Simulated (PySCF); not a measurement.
Gas-phase reaction: 3 SnH₂ + 2 NH₃ = 3 SnH₄ + N₂

Energies from PySCF, thermal terms from the rigid-rotor harmonic-oscillator model, ideal gas at 1 bar. † marks an energy on the PBE0/def2-TZVP geometry and frequencies; other levels use their own. MP2 freezes the core. All species are closed-shell singlets. Sn: scalar-relativistic def2 core potential, no spin-orbit coupling. SnH₂: computed as isolated molecules; such fragments, hydroxides, amides, oligomers or adducts are transient or little studied in the gas. MP2 isn't extrapolated to the basis-set limit.

PBE/def2-TZVP† gives ΔH°(298 K) = -133 kJ.

Problem. What do PBE/def2-SVP, MP2/def2-SVP†, PBE0/def2-TZVP give?

Solution. PBE/def2-SVP: -158 kJ; MP2/def2-SVP†: -254 kJ; PBE0/def2-TZVP: -150 kJ. For scale, ΔH°(298 K) is -133 kJ at this level, -179 kJ at ωB97M-V/def2-TZVP†, and runs from -254 to 300 kJ over the 18 levels computed.
